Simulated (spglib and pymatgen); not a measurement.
Simulated powder pattern, Fe Kα, λ = 1.93735 Å (kinematic, ideal powder, no thermal factors, no anomalous dispersion; the 14 strongest lines at most, above 1 %, up to 2θ = 90°):

```csv
2θ (°),I/Imax (%)
24.50,100
25.25,99
25.28,97
30.44,59
30.45,74
35.48,50
36.03,80
39.95,29
39.97,21
44.05,28
48.41,36
51.49,21
55.39,48
67.86,26
```

**Question.** Which structure gives this pattern?
(A) Rb, I4₁/amd, origin choice 1 (No. 141), a = b = 4.7580 Å, c = 16.9773 Å, α = β = γ = 90.00°
(B) Rb, I4/mmm (No. 139), a = b = 5.0683 Å, c = 7.4497 Å, α = β = γ = 90.00°
(C) Rb, Fm-3m (No. 225), a = b = c = 7.2798 Å, α = β = γ = 90.00°
(D) Rb, Fddd, origin choice 1 (No. 70), a = 4.9023 Å, b = 17.7088 Å, c = 17.7260 Å, α = β = γ = 90.00°

**Answer.** D, Rb, Fddd, origin choice 1 (No. 70), a = 4.9023 Å, b = 17.7088 Å, c = 17.7260 Å, α = β = γ = 90.00°

Other candidates: Rb, DFT-relaxed, Materials Project mp-12628; Rb, DFT-relaxed, Materials Project mp-975519; Rb, DFT-relaxed, Materials Project mp-639736.

Coordinates from mp-1018045 of the Materials Project (computed, not measured). Worked out with spglib and pymatgen to 0.01 Å.
